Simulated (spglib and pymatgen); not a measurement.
Eu₂PI: one structure

```yaml
crystal:
  lattice:
    - [2.20513, 1.27313, 7.63670]
    - [-2.20513, 1.27313, 7.63670]
    - [0.00000, -2.54626, 7.63670]
  atoms:
    - { symbol: Eu, position: [0.76731, 0.76731, 0.76731] }
    - { symbol: Eu, position: [0.23269, 0.23269, 0.23269] }
    - { symbol: P, position: [0.50000, 0.50000, 0.50000] }
    - { symbol: I, position: [0.00000, 0.00000, 0.00000] }
```

### Question
Give it as an XYZ file.

### Answer

```xyz
4
Lattice="2.2051 1.2731 7.6367 -2.2051 1.2731 7.6367 0.0000 -2.5463 7.6367" Properties=species:S:1:pos:R:3 pbc="T T T"
Eu     0.0000     0.0000    17.5791
Eu     0.0000     0.0000     5.3310
P      0.0000     0.0000    11.4550
I      2.2051     1.2731     7.6367
```

Structure: Materials Project mp-569689, relaxed with DFT. (spglib and pymatgen; tolerance 0.01 Å.)
